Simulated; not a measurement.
Some atoms of an NVE trajectory of composition Si15As, cell Si60As4, held well above this temperature first [in the run: it was liquid; mean temperature 1884 K (target 1800 K); density 2.56 g/cm³, volume +6 % from the start cell's; mean pressure -0.5 GPa against a target of 0]; time step 2.0 fs, velocity Verlet. These are PBE (plane waves, norm-conserving potentials) values and carry that method's errors. On the run's last frame a denser k-mesh moved the forces by 0.098 eV/Å rms, the static pressure by 0.05 GPa and the free energy by 9 meV/atom, which is about how far such values are converged.

```csv
atom,mass (u),x y z (Å),v (Å/fs),F (eV/Å)
Si10,28.085,8.92031 10.46313 13.61005,-0.002213 0.004521 -0.003197,-0.2316 -0.5058 -0.0704
Si24,28.085,3.64009 7.70171 4.02359,-0.003992 -0.003286 0.006108,0.1745 -0.1182 0.0242
Si31,28.085,-0.05225 2.34087 -9.42563,0.004426 0.007129 0.000829,0.0910 0.7634 -0.2326
Si33,28.085,10.08607 -2.30190 -5.29471,0.014120 0.004666 -0.005269,0.0707 -0.1402 0.0088
Si37,28.085,19.99979 6.09779 26.66919,0.006098 -0.007085 0.000010,0.5825 0.5283 -0.2984
Si43,28.085,-2.31839 -2.19088 -2.39830,0.005233 -0.007686 -0.005429,0.2249 -0.3894 -0.9689
Si52,28.085,12.58961 12.26312 -5.21503,-0.012448 0.004828 -0.012498,-1.1746 0.0759 0.4862
Si58,28.085,7.79138 2.26280 9.40756,-0.003329 0.008840 0.013234,0.9218 -0.8029 1.1061
```

Question: Give their positions one step later.

Answer: x' = x + vΔt + FΔt²/(2m), with 1 eV/(Å·u) = 0.0096485 Å/fs².
| atom | x' y' z' (Å) |
|---|---|
| Si10 | 8.91573 10.47183 13.60361 |
| Si24 | 3.63222 7.69506 4.03583 |
| Si31 | -0.04334 2.35565 -9.42413 |
| Si33 | 10.11436 -2.29266 -5.30524 |
| Si37 | 20.01238 6.08398 26.66901 |
| Si43 | -2.30777 -2.20652 -2.40982 |
| Si52 | 12.56391 12.27283 -5.23969 |
| Si58 | 7.78535 2.27993 9.43479 |
